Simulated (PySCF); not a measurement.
Gas-phase reaction: 2 N + 2 C3H6 (cyclic) = 2 NH3 + C6H6

Method: PySCF energies plus ideal-gas RRHO corrections (1 bar). 'Table' is the NASA 1993 thermochemical table (part measured, part estimated). † marks an energy on the PBE0/def2-TZVP geometry and frequencies; other levels use their own. MP2 freezes the core. 6-31G* has spherical d functions here. Open shells (unrestricted): N (multiplicity 4); the rest are closed-shell singlets. B3LYP is the form with VWN-RPA correlation. MP2 isn't extrapolated to the basis-set limit; its ΔH°(298 K) is -961.9 kJ in def2-SVP and -1060.2 kJ in def2-TZVPP. The harmonic model lacks anharmonicity and excited electronic states, which grow with temperature; levels with a mode under 35 cm⁻¹ are left out.

```tsv
level	ΔH°(298 K), kJ	minus table	ΔG°(800 K), kJ
table	-1061.0	-	-958.3
B3LYP/6-31G*	-995.1	65.9	-891.5
B3LYP/def2-TZVP†	-1070.4	-9.4	-967.2
M06-2X/def2-TZVP†	-1017.2	43.8	-914.1
MP2/def2-TZVPP†	-1060.2	0.8	-957.0
PBE/def2-SVP	-1104.7	-43.7	-1000.6
r2SCAN/def2-TZVP†	-1033.1	27.9	-929.9
LDA/def2-TZVP†	-1265.9	-204.9	-1162.8
```
